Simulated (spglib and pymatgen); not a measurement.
TaFeSi: orthorhombic, a = 6.1754 Å, b = 3.7383 Å, c = 6.9832 Å, α = 90.00°, β = 90.00°, γ = 90.00°.

Give the spacings of the planes (1 3 -1) and (213) and the angle between them.

d(1 3 -1) = 1.203 Å, d(213) = 1.664 Å, angle between normals 65.7°; both lie in the zone [2 -1 -1].

Give the spacings of the planes (-2 0 3) and (-1 0 3) and the angle between them.

d(-2 0 3) = 1.859 Å, d(-1 0 3) = 2.178 Å, angle between normals 16.4°; both lie in the zone [010].

Give the spacings of the planes (213) and (-1 -1 3) and the angle between them.

d(213) = 1.664 Å, d(-1 -1 3) = 1.882 Å, angle between normals 79.1°; both lie in the zone [6 -9 -1].

Structure: Materials Project mp-1101943, relaxed with DFT. Analysis: spglib and pymatgen, 0.01 Å.
